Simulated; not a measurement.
Worked example: self-consistent single point of a (100) slab of MgSe (cut from a parent of space group no. 225; 8 atoms in the cell) in the unnamed code.

Level of theory: PBE (plane waves, PAW; the unnamed code).

```
CELL_PARAMETERS angstrom
      3.88011     0.00000     0.00000
     -3.88011     3.88011     0.00000
      0.00000     0.00000    22.23090
ATOMIC_POSITIONS crystal
  Mg 0.00000 0.00000 0.43829
  Mg 0.00000 0.50000 0.31488
  Mg 0.00000 0.00000 0.68512
  Mg 0.00000 0.50000 0.56171
  Se 0.00000 0.00000 0.31488
  Se 0.00000 0.50000 0.43829
  Se 0.00000 0.00000 0.56171
  Se 0.00000 0.50000 0.68512
```

Reference input (self-consistent single point, DFT, PBE, plane waves, default PAW files): basis.ecutwfc = 420 eV; kpoints.mp_grid.grid = 7 7 1; hamiltonian.xc = pbe; hamiltonian.pseudopotentials = {kind: paw} (the program's default PAW files); scf.occupations.method = fermi_dirac; scf.occupations.width = 0.02 eV. This run's input differs from it in these lines:

Input for the unnamed code:
```diff
@@ -17,3 +17,3 @@
 kpoints:
-  mp_grid: { grid: [7, 7, 1] }
+  mp_grid: { grid: [14, 14, 1] }
 hamiltonian:
```

The program printed (abridged):

```
SCF iter   1: F=—  HF=-29580.722093 eV  |F-HF|=—  |Δ(HF+E_count)|=         —  Δρ=9.41e-4  dr2=6.54e-3  ethr=1.77e-3  ⟨swp⟩=8.5  Hψ=10320  notcnv=0  defer=9
all-band conjugate gradients solve this SCF's bands
preconditioner: auto → Resta (q_TF=auto, 2.245 Å⁻¹)
SCF iter   2: F=—  HF=-29580.722336 eV  |F-HF|=—  |Δ(HF+E_count)|=   2.43e-4  Δρ=4.75e-4  dr2=1.02e-3  ethr=6.29e-6  ⟨swp⟩=3.1  Hψ=3596  notcnv=0  defer=172
   [... lines left out ...]
iter 6 met the thresholds in force, and the SCF goes on: an eigenvalue changes by 21.04 meV, over its tolerance of 10.00 meV (output.eigenvalues, Limitations)
SCF iter   6: F=-29580.723172 eV  HF=-29580.723172 eV  |F-HF|=3.17e-7  |Δ(HF+E_count)|=   1.64e-8  Δρ=4.23e-6  dr2=7.33e-8  ethr=9.62e-11  ⟨swp⟩=16.7  Hψ=11888  notcnv=0
SCF iter   7: F=-29580.723172 eV  HF=-29580.723172 eV  |F-HF|=7.20e-9  |Δ(HF+E_count)|=   3.34e-7  Δρ=1.06e-6  dr2=4.50e-9  ethr=7.05e-11  ⟨swp⟩=7.2  Hψ=9740  notcnv=0
SCF 1 converged in 7 iterations: F = -29580.723172 eV  dr2 = 4.50e-9
an eigenvalue changed by more than its tolerance at an iteration that met the thresholds in force, so the SCF went on 1 time …
Free energy (F): -29580.723172 eV
Internal energy: -29580.723172 eV  (E = F + TS)
E sigma→0 (E₀):  -29580.723172 eV
Fermi energy:    2.209491 eV
--- Forces (eV/Å), atoms counted from 1 ---
  atom   1  Mg     0.00000000     0.00000000    -0.08125131
  atom   2  Mg    -0.00000000     0.00000000     0.55981332
  atom   3  Mg     0.00000000     0.00000000    -0.55981332
  atom   4  Mg    -0.00000000     0.00000000     0.08125131
  atom   5  Se     0.00000000     0.00000000    -0.52086563
  atom   6  Se     0.00000000     0.00000000    -0.04067469
  atom   7  Se    -0.00000000     0.00000000     0.04067469
  atom   8  Se    -0.00000000     0.00000000     0.52086563
--- Stress (GPa, compression-positive) ---
       -0.840566       0.000000       0.000000
        0.000000      -0.840566      -0.000000
        0.000000      -0.000000       0.006499
  P = ⅓ Tr σ = -0.5582 GPa (-5.582 kbar)
  The stress holds the Pulay correction. Without it, at fixed plane waves, as pw.x and ABINIT print it: P = -0.5615 GPa
```

The run converged in 7 iterations. Against the reference run the free energy stays essentially unchanged (within 1 meV/atom), the largest force hardly changes (0.561 to 0.560 eV/Å) and the gap on the mesh goes from 1.996 to 1.840 eV.

The starting cell has typed, rounded lattice constants, without a prior relaxation at this level. The slab is cut from that crystal, and its faces are unrelaxed. Its lattice was rescaled by up to half a per cent. Spin polarisation is off, though cut faces can carry moments; a gap of a slab can lie between surface states.
